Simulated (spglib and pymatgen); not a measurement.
Simulated powder pattern, Cu Kα1, λ = 1.54056 Å (kinematic, ideal powder, no thermal factors, no anomalous dispersion; the 14 strongest lines at most, above 1 %, up to 2θ = 90°):

```csv
2θ (°),I/Imax (%)
18.41,14
19.22,21
19.80,24
26.04,31
28.87,100
29.51,18
29.54,53
33.86,47
34.31,26
35.03,58
54.85,23
58.98,14
64.30,17
64.47,14
```

Problem. Pick the candidate that matches the pattern.
A) NaTbGeO4, Pnma (No. 62), a = 11.5678 Å, b = 6.5404 Å, c = 5.3425 Å, α = β = γ = 90.00°
B) NaCr(SiO3)2, C2/c (No. 15), a = 9.5856 Å, b = 8.7056 Å, c = 5.2823 Å, α = γ = 90.00°, β = 107.83°
C) NaFe(GeO3)2, C2/c (No. 15), a = 10.1955 Å, b = 9.0345 Å, c = 5.5943 Å, α = γ = 90.00°, β = 107.81°
D) NaCr(GeO3)2, C2/c (No. 15), a = 10.1107 Å, b = 8.9610 Å, c = 5.5552 Å, α = γ = 90.00°, β = 107.75°

Solution. D, NaCr(GeO3)2, C2/c (No. 15), a = 10.1107 Å, b = 8.9610 Å, c = 5.5552 Å, α = γ = 90.00°, β = 107.75°

Other candidates: NaTbGeO4, DFT-relaxed, Materials Project mp-16927; NaFe(GeO3)2, DFT-relaxed, Materials Project mp-22614; NaCr(SiO3)2, DFT-relaxed, Materials Project mp-19367.

Structure: Materials Project mp-21213, relaxed with DFT. By spglib and pymatgen, symprec 0.01 Å.
